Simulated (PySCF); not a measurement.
Gas-phase reaction: i-Si4H10 + 6 H ⇌ 4 SiH4

Method: PySCF energies plus ideal-gas RRHO corrections (1 bar). † marks an energy on the PBE0/def2-TZVP geometry and frequencies; other levels use their own. MP2 freezes the core. Open shells (unrestricted): H (multiplicity 2); the rest are closed-shell singlets. MP2 isn't extrapolated to the basis-set limit.

MP2/def2-TZVPP† gives ΔH°(298 K) = -1260 kJ.

### Question
What do ωB97X-V/def2-TZVP†, PBE/def2-TZVP†, PBE0/def2-TZVP give?

### Answer
ωB97X-V/def2-TZVP†: -1313 kJ; PBE/def2-TZVP†: -1245 kJ; PBE0/def2-TZVP: -1256 kJ. For scale, ΔH°(298 K) is -1260 kJ at this level, -1330 kJ at ωB97M-V/def2-TZVP†, and runs from -1372 to -1070 kJ over the 17 levels computed.
